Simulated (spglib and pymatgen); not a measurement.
Simulated powder pattern, Fe Kα, λ = 1.93735 Å (kinematic, ideal powder, no thermal factors, no anomalous dispersion; the 14 strongest lines at most, above 1 %, up to 2θ = 90°):

```json
[
 {"2θ (°)": "16.36", "I/Imax (%)": "100"},
 {"2θ (°)": "18.33", "I/Imax (%)": "39"},
 {"2θ (°)": "19.95", "I/Imax (%)": "61"},
 {"2θ (°)": "20.41", "I/Imax (%)": "36"},
 {"2θ (°)": "20.66", "I/Imax (%)": "76"},
 {"2θ (°)": "28.73", "I/Imax (%)": "27"},
 {"2θ (°)": "31.44", "I/Imax (%)": "37"},
 {"2θ (°)": "31.82", "I/Imax (%)": "28"},
 {"2θ (°)": "33.55", "I/Imax (%)": "96"},
 {"2θ (°)": "36.47", "I/Imax (%)": "31"},
 {"2θ (°)": "40.71", "I/Imax (%)": "30"},
 {"2θ (°)": "42.01", "I/Imax (%)": "33"},
 {"2θ (°)": "50.23", "I/Imax (%)": "31"},
 {"2θ (°)": "55.09", "I/Imax (%)": "32"}
]
```

### Question
To which candidate does the pattern belong?
A. Sr2SnS4, Ama2 (No. 40), a = 10.0637 Å, b = 10.4258 Å, c = 7.3050 Å, α = β = γ = 90.00°
B. K2SnBr6, Fm-3m (No. 225), a = b = c = 10.6475 Å, α = β = γ = 90.00°
C. K2SnS3, P-1 (No. 2), a = 6.7720 Å, b = 7.4852 Å, c = 8.2602 Å, α = 75.60°, β = 73.06°, γ = 66.94°
D. KSnSb, P6₃mc (No. 186), a = b = 4.4154 Å, c = 13.0773 Å, α = β = 90.00°, γ = 120.00°

### Answer
C, K2SnS3, P-1 (No. 2), a = 6.7720 Å, b = 7.4852 Å, c = 8.2602 Å, α = 75.60°, β = 73.06°, γ = 66.94°

Other candidates: K2SnBr6, DFT-relaxed, Materials Project mp-568333; KSnSb, DFT-relaxed, Materials Project mp-3486; Sr2SnS4, DFT-relaxed, Materials Project mp-30294.

Structure: Materials Project mp-1120733, relaxed with DFT. Analysis: spglib and pymatgen, 0.01 Å.
